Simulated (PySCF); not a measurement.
Gas-phase reaction: 3 InCH3 + C2H6 = 3 InH + CH3C(CH3)2CH3

Energies from PySCF, thermal terms from the rigid-rotor harmonic-oscillator model, ideal gas at 1 bar. † marks an energy on the PBE0/def2-TZVP geometry and frequencies; other levels use their own. CCSD(T) freezes the core. All species are closed-shell singlets. In: scalar-relativistic def2 core potential, no spin-orbit coupling. InCH3, InH: computed as isolated molecules; such fragments, hydroxides, amides, oligomers or adducts are transient or little studied in the gas. CCSD(T) isn't extrapolated to the basis-set limit.

BLYP/def2-TZVP† gives ΔH°(298 K) = 82 kJ.

Problem. What do CCSD(T)/def2-SVP†, PBE/def2-TZVP†, PBE/def2-SVP give?

Solution. CCSD(T)/def2-SVP†: 7 kJ; PBE/def2-TZVP†: 69 kJ; PBE/def2-SVP: 36 kJ. For scale, ΔH°(298 K) is 82 kJ at this level, 43 kJ at ωB97M-V/def2-TZVP†, and runs from -185 to 82 kJ over the 16 levels computed.
